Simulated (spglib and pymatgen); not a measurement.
# RbTaGeS5: a form to analyse

The cell below is in an arbitrary setting: basis, origin, orientation and order of atoms are not standard.

```xyz
16
Lattice="7.0402 0.0000 0.0000 -1.8124 -2.8270 -8.5015 8.9279 6.9581 0.0000" Properties=species:S:1:pos:R:3 pbc="T T T"
Ge     8.1295     2.1567    -3.2379
Ge     8.1734     4.2784    -5.3580
Rb     4.6590     1.7259    -5.9069
Rb    11.6439     4.7092    -2.6889
S      8.1429     2.0271    -5.4950
S      4.4498    -1.7319    -6.0810
S      8.0836     2.8445    -0.0431
S     13.4905     6.4366    -0.3120
S     10.0317     6.4176    -0.0513
S      8.1600     4.4081    -3.1009
S      1.1306    -1.7996    -6.0368
S      6.2444     1.2767    -2.5591
S      2.8124    -0.0014    -8.2839
S      2.9253     1.2089    -2.5148
Ta     1.0138    -1.4457    -8.4996
Ta     6.3612     0.9228    -0.0962
```

Reduce this cell to its standard setting and name the space group.

Triclinic, point group -1, Pearson symbol aP16; the primitive cell holds 16 atoms. Sites, in one of the equivalent choices of origin:

Space group P-1 (No. 2); a = 7.040 Å, b = 7.210 Å, c = 9.141 Å, α = 69.49°, β = 78.56°, γ = 74.82°

```json
[
 {"atom": "Rb", "site": "2i", "symmetry": "1", "x": "0.5895", "y": "0.3625", "z": "0.3107"},
 {"atom": "Ta", "site": "2i", "symmetry": "1", "x": "0.2392", "y": "0.0306", "z": "0.0058"},
 {"atom": "Ge", "site": "2i", "symmetry": "1", "x": "0.0192", "y": "0.2969", "z": "0.6247"},
 {"atom": "S", "site": "2i", "symmetry": "1", "x": "0.9304", "y": "0.2430", "z": "0.0005"},
 {"atom": "S", "site": "2i", "symmetry": "1", "x": "0.4353", "y": "0.2279", "z": "0.0311"},
 {"atom": "S", "site": "2i", "symmetry": "1", "x": "0.3039", "y": "0.1261", "z": "0.7097"},
 {"atom": "S", "site": "2i", "symmetry": "1", "x": "0.2265", "y": "0.8620", "z": "0.2955"},
 {"atom": "S", "site": "2i", "symmetry": "1", "x": "0.0656", "y": "0.3861", "z": "0.3592"}
]
```

Coordinates from mp-863022 of the Materials Project (computed, not measured). Worked out with spglib and pymatgen to 0.01 Å.
